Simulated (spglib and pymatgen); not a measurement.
Li$_{2}$MnF$_{6}$ structure problem

Li₂MnF₆: trigonal, a = 4.9300 Å, b = 4.9300 Å, c = 4.4357 Å, α = 90.00°, β = 90.00°, γ = 120.00°.

Task: Give the spacings of the planes (1 -2 3) and (-1 3 2) and the angle between them.

Result: d(1 -2 3) = 1.268 Å, d(-1 3 2) = 1.305 Å, angle between normals 84.5°; both lie in the zone [-13 -5 1].

Task: Compute d for (1 3 -2) and (121) and their interplanar angle.

Result: d(1 3 -2) = 1.045 Å, d(121) = 1.516 Å, angle between normals 48.4°; both lie in the zone [7 -3 -1].

Task: Compute d for (2 0 -1) and (2 3 -2) and their interplanar angle.

Result: d(2 0 -1) = 1.924 Å, d(2 3 -2) = 0.896 Å, angle between normals 33.2°; both lie in the zone [326].

Structure: Materials Project mp-752557, relaxed with DFT. Analysis: spglib and pymatgen, 0.01 Å.
